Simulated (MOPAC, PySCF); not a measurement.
Isomers of C2H4O2: 1 is C(=O)(C)O, 2 is COC=O; one conformer of each (the lowest of an xTB search), B3LYP-D3(BJ)/def2-TZVP minima.
Isomer 1 (charge 0, multiplicity 1):
```xyz
8

C     -0.9591    -0.0988     0.0408
C      0.4715     0.3218    -0.1320
O      0.8520     1.3772    -0.5648
O      1.3276    -0.6512     0.2665
H     -1.6159     0.7015    -0.2866
H     -1.1504    -0.3369     1.0881
H     -1.1510    -1.0028    -0.5389
H      2.2253    -0.3108     0.1269
```
Isomer 2 (charge 0, multiplicity 1):
```
atom    x (Å)    y (Å)    z (Å)
----  -------  -------  -------
C     -1.0361  -0.0366   0.0529
O      0.1898  -0.7593  -0.1668
C      1.3123  -0.0370  -0.0841
O      1.3768   1.1366   0.1528
H     -1.8298  -0.7700  -0.0517
H     -1.1445   0.7568  -0.6854
H     -1.0436   0.4001   1.0506
H      2.1751  -0.6907  -0.2684
```

No zero-point or thermal terms.

Rows in 3-21G carry no dispersion term and start afresh at each structure. The state that AM1, PM7 reach isn't checked; PM7 holds dispersion and hydrogen-bond terms.

Programs: MOPAC for AM1, PM7 (differences of heats of formation); PySCF for 3-21G rows. Each number belongs to the level named beside it.

One of these levels gives 71.9 kJ/mol for the electronic energy of isomer 2 less that of isomer 1. Which?
(A) B3LYP/3-21G
(B) AM1
(C) PM7

C, PM7. The others give 52.7 (AM1), 45.6 (B3LYP/3-21G)
